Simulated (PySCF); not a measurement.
Isomers of C5H8. All species are isolated molecules in the gas phase. One relaxed conformer stands for each flexible species; it need not be the lowest. Strings in code marks are SMILES.

The four lowest singlet excitations (Tamm–Dancoff). The numbers are results of PBE-D3(BJ)/def2-TZVP // B3LYP-D3(BJ)/def2-TZVP in PySCF, not measurements. Excitations are Tamm–Dancoff values on a coarser integration grid. The basis has no diffuse functions, so Rydberg states are missing or too high.

| state | energy (eV) | wavelength (nm) | oscillator strength |
|---|---|---|---|
| S1 | 6.01 | 206 | 0.985 |
| S2 | 6.32 | 196 | 0.142 |
| S3 | 6.41 | 193 | 0.000 |
| S4 | 6.57 | 189 | 0.000 |

### Question
Name which member gives these states.
A) `C=C1CCC1`
B) `CCC1=CC1` (C–C–C–C torsion 0°)
C) `C=C/C=C/C` (C–C–C–C torsion 180°)
D) `C1CC12CC2`

### Answer
C, `C=C/C=C/C` (C–C–C–C torsion 180°)
